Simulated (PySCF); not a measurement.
Gas-phase reaction: 2 AlCl2OH + 4 Cl + Al2O2 → 4 AlCl2 + 2 HO2

Computed with PySCF and rigid-rotor harmonic-oscillator thermochemistry at 1 bar. † marks an energy on the PBE0/def2-TZVP geometry and frequencies; other levels use their own. MP2 freezes the core. 6-31G* has spherical d functions here. Open shells (unrestricted): Cl (multiplicity 2), AlCl2 (multiplicity 2), HO2 (multiplicity 2); the rest are closed-shell singlets. Spin-orbit splitting is ignored; it lowers the true energy and changes the entropy of Cl. B3LYP is the form with VWN-RPA correlation. AlCl2OH: computed as isolated molecules; such fragments, hydroxides, amides, oligomers or adducts are transient or little studied in the gas. MP2 isn't extrapolated to the basis-set limit. Strong static correlation: Al2O2.

MP2/def2-TZVPP† gives ΔH°(298 K) = 517 kJ.

Question: What do B3LYP/6-31G*, BLYP/def2-TZVP†, ωB97M-V/def2-TZVP† give?

Answer: B3LYP/6-31G*: 330 kJ; BLYP/def2-TZVP†: 363 kJ; ωB97M-V/def2-TZVP†: 373 kJ. For scale, ΔH°(298 K) is 517 kJ at this level, 373 kJ at ωB97M-V/def2-TZVP†, and runs from 255 to 601 kJ over the 19 levels computed.
